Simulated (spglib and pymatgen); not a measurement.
**BaWO₄ structure problem**

The cell below is in an arbitrary setting: basis, origin, orientation and order of atoms are not standard.

```xyz
12
Lattice="2.8675 6.9760 -0.3658 -9.5008 -7.8772 -3.1283 2.7839 4.9568 4.9727" Properties=species:S:1:pos:R:3 pbc="T T T"
Ba    -7.2513    -2.6433    -3.3145
Ba    -4.8932    -1.6632     0.1450
O      3.9361     8.8447     2.5865
O     -1.8145     2.2524     2.5326
O     -2.5915     2.5832    -0.4062
O      1.9548     6.2751     2.3989
O     -3.7958    -0.3172     2.3450
O      0.0752     3.8673     0.9366
O     -0.0521     0.9876     0.3650
O     -2.7188    -0.2966    -0.9778
W     -0.1927     2.2340     1.6927
W     -2.4509     1.3367    -1.7339
```

Question: What is the symmetry of this crystal? Give space group, standard cell and sites.

Answer: Monoclinic, point group 2/m, Pearson symbol mS24; the primitive cell holds 12 atoms. Sites, in one of the equivalent choices of origin:

Space group C2/c (No. 15); a = 8.123 Å, b = 12.732 Å, c = 5.708 Å, α = γ = 90.00°, β = 134.60°

| atom | site | symmetry | x | y | z |
|---|---|---|---|---|---|
| Ba | 4e | 2 | 0.0000 | 0.1263 | 0.7500 |
| W | 4e | 2 | 0.0000 | 0.3790 | 0.2500 |
| O | 8f | 1 | 0.1339 | 0.2985 | 0.1581 |
| O | 8f | 1 | 0.2741 | 0.0431 | 0.3837 |

Coordinates from mp-565970 of the Materials Project (computed, not measured). (spglib and pymatgen; tolerance 0.01 Å.)
